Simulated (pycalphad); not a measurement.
Effect of Ti content in Al-Ti

Source of the numbers: pycalphad with the COST 507 light-alloy database (1999); pressure 1 atm. The data set is of 1999 and partly superseded. Amounts are mole fractions of atoms.

| alloy | liquidus (K) | first solid | solidus (K) | phases at 570 K |
|---|---|---|---|---|
| Al-11.94Ti (wt.%) | 1487 | AL3M_D022 | 938 | fcc 0.72, AL3M_D022 0.28 |
| Al-17.45Ti (wt.%) | 1545 | AL3M_D022 | 938 | fcc 0.57, AL3M_D022 0.43 |
| Al-22.7Ti (wt.%) | [?] | AL3M_D022 | 938 | [?] |
| Al-32.44Ti (wt.%) | 1633 | AL3M_D022 | 938 | AL3M_D022 0.85, fcc 0.15 |

### Question
Some entries are withheld; supply them.

### Answer

- Al-22.7Ti (wt.%), liquidus (K): 1584
- Al-22.7Ti (wt.%), phases at 570 K: AL3M_D022 0.57, fcc 0.43

Database names, with the compositions (at.%) that they take in these runs: AL3M_D022: Al 74 Ti 25.
